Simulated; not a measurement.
# SiSn2 (model cell, started as antifluorite): phonons and vibrational spectra

Task: relax SiSn2 (model cell, started as antifluorite), then find its harmonic phonons.

Main program and level: unnamed code; DFT PBE, scalar-relativistic, plane waves, PAW.

This is a report of a sequence of runs, with most program output left out.

The structure was built from a prototype and need not be the compound's stable phase.

## (1) Starting point

It takes space group Fm-3m (No. 225, cubic). The conventional cell has a = 6.762 Å, b = 6.762 Å, c = 6.762 Å, α = 90.00°, β = 90.00°, γ = 90.00°. Si has 8 Sn at 2.93 Å nearest. Nearest to Sn lie 4 Si at 2.93 Å. Farther neighbours are not listed.

## (2) Bringing the structure to rest

The cell and atoms are relaxed, since residual forces and stress would shift the frequencies.

File input.yaml:

```yaml
crystal:
  lattice:
    - [0.0, 3.38096, 3.38096]
    - [3.38096, 0.0, 3.38096]
    - [3.38096, 3.38096, 0.0]
  atoms:
    - { symbol: Si, position: [0.0, 0.0, 0.0] }
    - { symbol: Sn, position: [0.25, 0.25, 0.25] }
    - { symbol: Sn, position: [0.75, 0.75, 0.75] }
kpoints:
  mp_grid: { grid: [12, 12, 12] }
hamiltonian:
  xc: pbe
scf:
  occupations: { method: gaussian, width: 0.1 }
output:
  forces: true
  stress: true
  eigenvalues: true
  write_density: true
  write_potential: true
  elf: true
  volumetric_format: npy
relax:
  adjacent_minimum: "off"
  f_tol: 0.005
  max_steps: 80
  cell: { stress_tol: 0.05 }
```

Run with:

```sh
> dft run input.yaml --threads 4 --pin off --max-ram 7168MiB --backend cpu --events-out ev --progress --plain --runs-dir out
```

Elapsed: 7.4 s, on 4 threads of Arm Neoverse V2, shared host; peak memory 0.43 GiB; 27 s of CPU time.

Step by step:

| step | energy less that of the first step (eV) | largest force component (eV/Å) | pressure (GPa) | volume (Å³) |
| --- | --- | --- | --- | --- |
| 1 | 0.0000 | 0.0000 | 1.30 | 77.29 |
| 2 | -0.0073 | 0.0000 | -0.30 | 79.91 |
| 3 | -0.0079 | 0.0000 | -0.02 | 79.42 |
| 4* | -0.0083 | 0.0000 | -0.02 | 79.42 |

Relaxation steps marked * repeat the geometry before them on a plane-wave basis chosen anew for their cell, so energy and pressure can jump there.

Forces are held to the 48 operations that the run works with; a distortion that breaks them can't arise in this run.

| conventional cell, symmetrised | before | after | change |
| --- | --- | --- | --- |
| a (Å) | 6.762 | 6.823 | +0.9 % |
| b (Å) | 6.762 | 6.823 | +0.9 % |
| c (Å) | 6.762 | 6.823 | +0.9 % |
| volume (Å³/atom) | 25.76 | 26.47 | +2.7 % |

The relaxed structure:

```xyz
3
Lattice="0.0000 3.4116 3.4116 3.4116 0.0000 3.4116 3.4116 3.4116 0.0000" Properties=species:S:1:pos:R:3 pbc="T T T"
Si    0.0000    0.0000    0.0000
Sn    1.7058    1.7058    1.7058
Sn    5.1174    5.1174    5.1174
```

This step gave:

| Quantity | Value |
| --- | --- |
| pressure | -0.01510 GPa |
| volume per atom | 26.47 Å³ |
| gap on the k-mesh | 0 eV |

ELF in the ac plane of a cell with a along [110], b along [-110] and c along [001] of the cube at fractional y = 0.000, with atoms of Si and Sn within 0.2 Å of it. It is the smooth field of the valence electrons, not physical close to the nuclei.

Ten even steps from '0' (0.00) to '9' (0.75), each cell a mean:
```
679854444589766896444447987
899754444579988986444446898
997644334468899875433345789
655442002455566554310134556
233441001443322344300034432
113442002443111244310134421
012444334442100134433344310
001344444431000123444443210
000133443310000012344432100
000123333210000011234321100
001234444321000013444443100
002344444432000134444444210
012443223442101234421244311
123441002443211244300034421
444441001444444444300034444
776543113456777764321244677
998654444569999985444445899
789854444589867996544456997
879854444589787897444447987
```
Columns run along a (9.6 Å), rows up along c (6.8 Å), edges of the conventional cell, whose origin can differ from the input's. Atoms in or near the plane, at fractional coordinates: Si at (0.00, 0.00), Si at (0.50, 0.00), Sn at (0.25, 0.25), Sn at (0.75, 0.25), Sn at (0.25, 0.75), Sn at (0.75, 0.75).

Electrostatic potential energy in the ac plane of a cell with a along [110], b along [-110] and c along [001] of the cube at fractional y = 0.000, with atoms of Si and Sn within 0.2 Å of it. With pseudopotentials it is smooth inside the atoms' cores, unlike the true potential.

Ten even steps from '0' (-39 eV) to '9' (30 eV), each cell a mean:
```
004676667764000256766676520
135666556665312466655566642
566654444566655666544456665
677645885467767765479745677
777647997467777765599945677
777645995467777765479745677
777654444567777776445456777
777766556677777777655567777
777776666777777777766677777
777777777777777777777777777
777776666777777777666667777
777765445677777776544456777
777654664567777776457546777
777646996467777765499845677
777646996467777765499845677
666654664566666666457546666
456665445666544566544456654
025666666665100366666666630
004677777763000156777776510
```
Columns run along a (9.6 Å; values clipped at the 3rd and 97th percentile), rows up along c (6.8 Å), edges of the conventional cell, whose origin can differ from the input's. Atoms in or near the plane, at fractional coordinates: Si at (0.00, 0.00), Si at (0.50, 0.00), Sn at (0.25, 0.25), Sn at (0.75, 0.25), Sn at (0.25, 0.75), Sn at (0.75, 0.75).

Valence density in the ac plane of a cell with a along [110], b along [-110] and c along [001] of the cube at fractional y = 0.000, with atoms of Si and Sn within 0.2 Å of it. It is the smooth field of the valence electrons, not physical close to the nuclei.

Ten steps, logarithmic in the rise over the least value, from '0' (0 e/Å³) to '9' (15 e/Å³), each cell a mean:
```
122211111122211221111111221
222212222122222221222221222
221224554211222212345432122
111236886321111112578742111
001247997421000012589852100
000136886310000012578752100
000124554210000001355531000
000012222100000001122211000
000001111000000000111110000
000001111000000000011100000
000011111100000000112110000
000012332100000001234321000
000125775210000012467642000
001147997310000012589852100
111247997421111112589852111
111235775321111112467642111
222123443222222222234322222
222211221122222221112111222
022211111122201221111111221
```
Columns run along a (9.6 Å), rows up along c (6.8 Å), edges of the conventional cell, whose origin can differ from the input's. Atoms in or near the plane, at fractional coordinates: Si at (0.00, 0.00), Si at (0.50, 0.00), Sn at (0.25, 0.25), Sn at (0.75, 0.25), Sn at (0.25, 0.75), Sn at (0.75, 0.75).

In this step the volume went from 25.76 to 26.47 Å³/atom.

## (3) Tight relaxation

Phonons need a cell at rest on their own settings, so the relaxation is repeated with tight tolerances on forces and stress on the k mesh and occupations of the first response run.

File input.yaml:

```yaml
crystal:
  lattice:
    - [0.0, 3.4116201378, 3.4116201378]
    - [3.4116201378, 0.0, 3.4116201378]
    - [3.4116201378, 3.4116201378, 0.0]
  atoms:
    - { symbol: Si, position: [0.0, 0.0, 0.0] }
    - { symbol: Sn, position: [0.25, 0.25, 0.25] }
    - { symbol: Sn, position: [0.75, 0.75, 0.75] }
kpoints:
  mp_grid: { grid: [12, 12, 12] }
hamiltonian:
  xc: pbe
scf:
  occupations: { method: methfessel_paxton, width: 0.2 }
output:
  forces: true
  stress: true
  eigenvalues: true
relax:
  adjacent_minimum: "off"
  f_tol: 0.001
  max_steps: 60
  cell: { stress_tol: 0.01 }
```

The job ended after 5 s (4 threads; peak memory 0.43 GiB; 18 s of CPU time).

Little changed from the start: no atom moved by 0.005 Å and no cell edge by 0.1 %.

Numbers from this step:

- pressure: 0.004589 GPa
- volume per atom: 26.46 Å³

The forces vanish by symmetry and the pressure is 0.005 GPa, within the tolerances set. The cell now holds 26.46 Å³/atom.

## (4) Linear response at the zone centre

The zone centre comes first: it holds the modes that light can see, as far as symmetry allows. No field response is asked, since the mesh shows no gap.

input.yaml, the sections that differ from step 3:

```yaml
crystal:
  lattice:
    - [0.0, 3.4108900824, 3.4108900824]
    - [3.4108900824, 0.0, 3.4108900824]
    - [3.4108900824, 3.4108900824, 0.0]
  atoms:
    - { symbol: Si, position: [0.0, 0.0, 0.0] }
    - { symbol: Sn, position: [0.25, 0.25, 0.25] }
    - { symbol: Sn, position: [0.75, 0.75, 0.75] }
output:
  eigenvalues: true
phonons:
  method: dfpt
# kpoints, hamiltonian, scf: as in step 3
# relax: removed
```

Wall time 20 s (4 threads); peak memory 1.1 GiB; 75 s of CPU time.

Numbers from this step:

* sum-rule residual before enforcement: 1.72e-5 eV/Å²
* point group: m-3m
* highest optical mode at the zone centre (no LO-TO term): 178.0 cm⁻¹
* lowest optical zone-centre mode: 96.84 cm⁻¹

Patterns of degenerate modes are one choice out of their space. The modes at Γ (shares of kinetic energy by element, %):

| mode | frequency (cm⁻¹) | symmetry | Si % | Sn % |
| --- | --- | --- | --- | --- |
| 1 | 0.0 | acoustic | 11 | 89 |
| 2 | 0.0 | acoustic | 11 | 89 |
| 3 | 0.0 | acoustic | 11 | 89 |
| 4 | 96.8 | T2g | 0 | 100 |
| 5 | 96.8 | T2g | 0 | 100 |
| 6 | 96.8 | T2g | 0 | 100 |
| 7 | 178.0 | T1u | 89 | 11 |
| 8 | 178.0 | T1u | 89 | 11 |
| 9 | 178.0 | T1u | 89 | 11 |

Displacements in mode 4 (96.8 cm⁻¹), the largest set to 1:
```
Si1  0.00  0.00  0.00
Sn2  0.20  1.00 -0.67
Sn3 -0.20 -1.00  0.67
```

Displacements in mode 8 (178.0 cm⁻¹), the largest set to 1:
```
Si1  0.00  0.93  1.00
Sn2  0.00 -0.11 -0.12
Sn3  0.00 -0.11 -0.12
```

Before it was imposed, the acoustic sum rule was missed by 1.7e-5 eV/Å². Small misses are needed for a sound result but don't prove that mesh and cutoff are converged. The lowest optical mode is real, 96.8 cm⁻¹.

## (5) Response at finite wavevector

Stability and thermal properties need the whole zone. Linear response on a 4×4×4 q mesh gives force constants as far as a supercell of that size would.

input.yaml, as its differences from that of step 4:

```diff
@@ -19 +19,8 @@
   method: dfpt
+  qmesh: [4, 4, 4]
+  temperatures: { t_max: 1000, t_step: 50 }
+  qpath:
+    path:
+      - [[0.0, 0.0, 0.0], [0.5, 0.0, 0.5], [0.625, 0.25, 0.625]]
+      - [[0.375, 0.375, 0.75], [0.0, 0.0, 0.0], [0.5, 0.5, 0.5], [0.5, 0.25, 0.75], [0.5, 0.0, 0.5]]
+    npoints: 10
```

Wall time 15 min (4 threads); peak memory 5.2 GiB; 61 min of CPU time.

Numbers from this step:

* sum-rule residual before enforcement: 8.85e-6 eV/Å²
* lowest frequency on the path: -17.37 cm⁻¹
* highest frequency on the path or at a solved wavevector: 178.0 cm⁻¹
* lowest mode on the q mesh (acoustic modes at Γ apart): -17.64 cm⁻¹

Frequencies (cm⁻¹) solved at each irreducible wavevector; negative means imaginary. Frequencies by wavevector, by row:

| q in reciprocal lattice units | star | mode 1 | mode 2 | mode 3 | mode 4 | mode 5 | mode 6 | mode 7 | mode 8 | mode 9 |
| --- | --- | --- | --- | --- | --- | --- | --- | --- | --- | --- |
| 0 0 0 | 1 | 0 | 0 | 0 | 96.8 | 96.8 | 96.8 | 178 | 178 | 178 |
| 0 0 0.25 | 8 | 21.1 | 21.1 | 58.1 | 75 | 89.2 | 89.2 | 167.5 | 167.5 | 170.1 |
| 0 0 -0.5 | 4 | 34.2 | 34.2 | 54.3 | 79.8 | 79.8 | 85.3 | 151.9 | 157.9 | 157.9 |
| 0 0.25 0.25 | 6 | -10.8 | -10.8 | 71.5 | 78.8 | 78.8 | 80.6 | 155.6 | 155.6 | 157.7 |
| 0 0.25 -0.5 | 24 | 18.7 | 34 | 48.8 | 66.2 | 69.2 | 88.2 | 155.6 | 163.2 | 168.1 |
| 0 0.25 -0.25 | 12 | -17.6 | 25.5 | 53.9 | 68 | 81.6 | 85.7 | 156.3 | 165.4 | 170.8 |
| 0 -0.5 -0.5 | 3 | 50.5 | 53.6 | 53.6 | 54.4 | 54.4 | 94.4 | 153.9 | 153.9 | 160.4 |
| 0.25 -0.5 -0.25 | 6 | 30.1 | 40.8 | 44.6 | 44.6 | 54.4 | 94.8 | 159.2 | 162.4 | 162.4 |

Interpolated from a 4×4×4 q mesh. The phonon branches at the labelled points (cm⁻¹):

| point | branch 1 | branch 2 | branch 3 | branch 4 | branch 5 | branch 6 | branch 7 | branch 8 | branch 9 |
| --- | --- | --- | --- | --- | --- | --- | --- | --- | --- |
| Γ | 0 | 0 | 0 | 97 | 97 | 97 | 178 | 178 | 178 |
| halfway | -11 | -11 | 72 | 79 | 79 | 81 | 156 | 156 | 158 |
| X | 50 | 54 | 54 | 54 | 54 | 94 | 154 | 154 | 160 |
| halfway | 45 | 51 | 52 | 52 | 57 | 93 | 157 | 159 | 160 |
| U | 31 | 44 | 47 | 47 | 64 | 93 | 162 | 162 | 164 |
| jump to K | 31 | 44 | 47 | 47 | 64 | 93 | 162 | 162 | 164 |
| halfway | -12 | 25 | 68 | 70 | 78 | 89 | 161 | 165 | 170 |
| Γ | 0 | 0 | 0 | 97 | 97 | 97 | 178 | 178 | 178 |
| halfway | 21 | 21 | 58 | 75 | 89 | 89 | 168 | 168 | 170 |
| L | 34 | 34 | 54 | 80 | 80 | 85 | 152 | 158 | 158 |
| halfway | 21 | 31 | 46 | 64 | 71 | 91 | 158 | 165 | 166 |
| W | 30 | 41 | 45 | 45 | 54 | 95 | 159 | 162 | 162 |
| halfway | 45 | 45 | 50 | 50 | 55 | 93 | 158 | 159 | 162 |
| X | 50 | 54 | 54 | 54 | 54 | 94 | 154 | 154 | 160 |

The phonon density of states has structure finer than the step of the table below, so its rows give means over 10 cm⁻¹, whole bins alone (the curve runs from -17 to 179 cm⁻¹). Peaks (cm⁻¹: height): 25.0: 0.0788, 73.0: 0.108, 93.0: 0.115, 165.0: 0.303.

Tetrahedra on a 16×16×16 mesh, mean over bins of 2 cm-1. Interpolated from a 4×4×4 q mesh. Phonon density of states against wavenumber; means over each step:

| wavenumber (cm⁻¹) | phonon density of states (1/cm⁻¹/cell) |
| --- | --- |
| -10 | 0.00919 |
| 0 | 0.0122 |
| 10 | 0.0265 |
| 20 | 0.0596 |
| 30 | 0.0673 |
| 40 | 0.0365 |
| 50 | 0.0657 |
| 60 | 0.0695 |
| 70 | 0.0835 |
| 80 | 0.0807 |
| 90 | 0.0858 |
| 100 | 0.00290 |
| 110 | 0 |
| 120 | 0 |
| 130 | 0 |
| 140 | 0 |
| 150 | 0.0235 |
| 160 | 0.179 |
| 170 | 0.0956 |

Phonopy on the run's constants, 15x15x15 mesh, Gaussian sigma 2.0 cm-1. Interpolated from a 4×4×4 q mesh. Partial phonon density of states against wavenumber; read off at these points; values in 1/cm⁻¹/cell:

| wavenumber (cm⁻¹) | Si | Sn |
| --- | --- | --- |
| -25.0 | 0 | 0 |
| -20.0 | 9.1e-5 | 4.4e-4 |
| -15.0 | 0.00105 | 0.00525 |
| -10.0 | 0.00233 | 0.0121 |
| -5.0 | 0.0019 | 0.00984 |
| 0.0 | 3.0e-4 | 0.00154 |
| 5.0 | 0.00257 | 0.0145 |
| 10.0 | 0.00375 | 0.0209 |
| 15.0 | 0.00711 | 0.0359 |
| 20.0 | 0.00993 | 0.0485 |
| 25.0 | 0.0138 | 0.0613 |
| 25.6 | 0.0140 | 0.0615 |
| 30.0 | 0.0143 | 0.0550 |
| 35.0 | 0.00828 | 0.0340 |
| 40.0 | 0.00428 | 0.0274 |
| 45.0 | 0.00507 | 0.0582 |
| 50.0 | 0.00612 | 0.0614 |
| 55.0 | 0.00561 | 0.0583 |
| 60.0 | 0.00498 | 0.0572 |
| 65.0 | 0.00536 | 0.0713 |
| 70.0 | 0.00398 | 0.0795 |
| 75.0 | 0.00340 | 0.0857 |
| 80.0 | 0.00225 | 0.0806 |
| 85.0 | 0.00146 | 0.0744 |
| 90.0 | 7.6e-4 | 0.0883 |
| 90.7 | 6.5e-4 | 0.0902 |
| 95.0 | 1.2e-4 | 0.0468 |
| 100.0 | 0 | 0.00106 |
| 105.0 | 0 | 0 |
| 110.0 | 0 | 0 |
| 115.0 | 0 | 0 |
| 120.0 | 0 | 0 |
| 125.0 | 0 | 0 |
| 130.0 | 0 | 0 |
| 135.0 | 0 | 0 |
| 140.0 | 0 | 0 |
| 145.0 | 2.1e-5 | 1.4e-6 |
| 150.0 | 0.00974 | 0.00150 |
| 155.0 | 0.0938 | 0.0177 |
| 160.0 | 0.130 | 0.0292 |
| 164.2 | 0.187 | 0.0464 |
| 165.0 | 0.183 | 0.0451 |
| 170.0 | 0.0640 | 0.0137 |
| 175.0 | 0.00948 | 0.00132 |
| 180.0 | 8.0e-4 | 9.8e-5 |
| 185.0 | 0 | 0 |

Symmetry leaves 8 wavevectors to solve. The lowest mode among them, the acoustic zeros apart, lies at q = (0, 0.25, -0.25) and is imaginary, 17.6i cm⁻¹, so the energy falls along it.

## (6) Isotope substitution, element Si, natural mass 28.085 amu

An isotope changes the mass and not the force constants, so no new electronic calculation is needed; the shifts show which modes move this element.

The same force constants with the mass of Si changed from 28.085 to 29.974 u (phonopy, no LO-TO term). Both lists are sorted by frequency; levels can cross, so a row need not hold one and the same mode. Modes under 3 cm⁻¹ are left out. Isotope shifts, by row:

| q | rank | natural mass (cm⁻¹) | changed mass (cm⁻¹) |
| --- | --- | --- | --- |
| 0 0 0 | 4 | 96.84 | 96.84 |
| 0 0 0 | 5 | 96.84 | 96.84 |
| 0 0 0 | 6 | 96.84 | 96.84 |
| 0 0 0 | 7 | 178 | 172.9 |
| 0 0 0 | 8 | 178 | 172.9 |
| 0 0 0 | 9 | 178 | 172.9 |
| 0 0 0.25 | 1 | 21.05 | 20.96 |
| 0 0 0.25 | 2 | 21.05 | 20.96 |
| 0 0 0.25 | 3 | 58.08 | 57.87 |
| 0 0 0.25 | 4 | 74.96 | 74.86 |
| 0 0 0.25 | 5 | 89.16 | 89.11 |
| 0 0 0.25 | 6 | 89.16 | 89.11 |
| 0 0 0.25 | 7 | 167.5 | 162.9 |
| 0 0 0.25 | 8 | 167.5 | 162.9 |
| 0 0 0.25 | 9 | 170.1 | 165.5 |
| 0 0 -0.5 | 1 | 34.21 | 33.96 |
| 0 0 -0.5 | 2 | 34.21 | 33.96 |
| 0 0 -0.5 | 3 | 54.27 | 54.04 |
| 0 0 -0.5 | 4 | 79.76 | 79.76 |
| 0 0 -0.5 | 5 | 79.76 | 79.76 |
| 0 0 -0.5 | 6 | 85.31 | 85.31 |
| 0 0 -0.5 | 7 | 151.9 | 147.7 |
| 0 0 -0.5 | 8 | 157.9 | 154 |
| 0 0 -0.5 | 9 | 157.9 | 154 |
| 0 0.25 0.25 | 1 | -10.76 | -10.7 |
| 0 0.25 0.25 | 2 | -10.76 | -10.7 |
| 0 0.25 0.25 | 3 | 71.52 | 71.37 |
| 0 0.25 0.25 | 4 | 78.79 | 78.68 |
| 0 0.25 0.25 | 5 | 78.79 | 78.68 |
| 0 0.25 0.25 | 6 | 80.61 | 80.61 |
| 0 0.25 0.25 | 7 | 155.6 | 151.6 |
| 0 0.25 0.25 | 8 | 155.6 | 151.6 |
| 0 0.25 0.25 | 9 | 157.7 | 152.9 |

A mode of this element alone would shift by -3.20 %. The highest zone-centre frequency without the field goes from 178.0 to 172.9 cm⁻¹ (-2.9 %). The product of the frequency ratios over all optical modes at Γ is 0.917; the product rule, (m/m′)^(3k/2) (M′/M)^(3/2) with k = 1 such atoms and M the mass of the cell, gives 0.917.

## (7) Another isotope, element Sn, natural mass 118.71 amu

The same for Sn, from 118.71 to 123.91 u.

The same force constants with the mass of Sn changed from 118.710 to 123.905 u (phonopy, no LO-TO term). Both lists are sorted by frequency; levels can cross, so a row need not hold one and the same mode. Modes under 3 cm⁻¹ are left out. Isotope shifts, by row:

| q | rank | natural mass (cm⁻¹) | changed mass (cm⁻¹) |
| --- | --- | --- | --- |
| 0 0 0 | 4 | 96.84 | 94.79 |
| 0 0 0 | 5 | 96.84 | 94.79 |
| 0 0 0 | 6 | 96.84 | 94.79 |
| 0 0 0 | 7 | 178 | 177.6 |
| 0 0 0 | 8 | 178 | 177.6 |
| 0 0 0 | 9 | 178 | 177.6 |
| 0 0 0.25 | 1 | 21.05 | 20.67 |
| 0 0 0.25 | 2 | 21.05 | 20.67 |
| 0 0 0.25 | 3 | 58.08 | 56.98 |
| 0 0 0.25 | 4 | 74.96 | 73.44 |
| 0 0 0.25 | 5 | 89.16 | 87.31 |
| 0 0 0.25 | 6 | 89.16 | 87.31 |
| 0 0 0.25 | 7 | 167.5 | 166.9 |
| 0 0 0.25 | 8 | 167.5 | 166.9 |
| 0 0 0.25 | 9 | 170.1 | 169.6 |
| 0 0 -0.5 | 1 | 34.21 | 33.65 |
| 0 0 -0.5 | 2 | 34.21 | 33.65 |
| 0 0 -0.5 | 3 | 54.27 | 53.26 |
| 0 0 -0.5 | 4 | 79.76 | 78.07 |
| 0 0 -0.5 | 5 | 79.76 | 78.07 |
| 0 0 -0.5 | 6 | 85.31 | 83.51 |
| 0 0 -0.5 | 7 | 151.9 | 151.5 |
| 0 0 -0.5 | 8 | 157.9 | 157.2 |
| 0 0 -0.5 | 9 | 157.9 | 157.2 |
| 0 0.25 0.25 | 1 | -10.76 | -10.57 |
| 0 0.25 0.25 | 2 | -10.76 | -10.57 |
| 0 0.25 0.25 | 3 | 71.52 | 70.09 |
| 0 0.25 0.25 | 4 | 78.79 | 77.18 |
| 0 0.25 0.25 | 5 | 78.79 | 77.18 |
| 0 0.25 0.25 | 6 | 80.61 | 78.9 |
| 0 0.25 0.25 | 7 | 155.6 | 154.9 |
| 0 0.25 0.25 | 8 | 155.6 | 154.9 |
| 0 0.25 0.25 | 9 | 157.7 | 157.4 |

A mode of this element alone would shift by -2.12 %. The highest zone-centre frequency without the field goes from 178.0 to 177.6 cm⁻¹ (-0.2 %). The product of the frequency ratios over all optical modes at Γ is 0.932; the product rule, (m/m′)^(3k/2) (M′/M)^(3/2) with k = 2 such atoms and M the mass of the cell, gives 0.932.

## (8) Summary of results

| Quantity | Value |
| --- | --- |
| space group after relaxation (within 0.01 Å) | Fm-3m |
| volume per atom | 26.5 Å³ |
| electronic character | no gap on this mesh |
| highest optical mode at the zone centre (no LO-TO term) | 178 cm⁻¹ |
| lowest optical zone-centre mode | 96.8 cm⁻¹ |
| lowest mode on the q mesh (acoustic modes at Γ apart) | -17.6 cm⁻¹ |
| highest frequency on the path or at a solved wavevector | 178 cm⁻¹ |
| imaginary modes on the 4×4×4 q mesh | yes |

In words: Modes are clearly imaginary (beyond 10i cm⁻¹) at 2 of the 8 irreducible wavevectors, most at q = (0, 0.25, -0.25) (17.6i cm⁻¹), so this structure is not a minimum of the energy. The optical modes at Γ span 97 to 178 cm⁻¹. The highest mode in this list at Γ, 178.0 cm⁻¹, is mostly motion of Si (89 % of the kinetic energy). With no gap, or one that is small against the smearing, the frequencies hang on the k mesh and the smearing, most of all near Kohn anomalies. Spin-orbit coupling is left out, which can matter for the heavy elements here. The starting cell was built on a prototype and not taken from a measurement, so the phase need not exist. These are harmonic frequencies at zero temperature: anharmonic shifts, linewidths and thermal expansion are left out.

[Logs are printed without paths, hosts, clocks, repeated set-up lines and the standing remarks that a program may print on its own settings, such as how far it seeks lower states.]

[Hosts, paths, dates, database ids (printed as entryN), source tags and the programs' standing remarks are cut or masked in the printed files.]
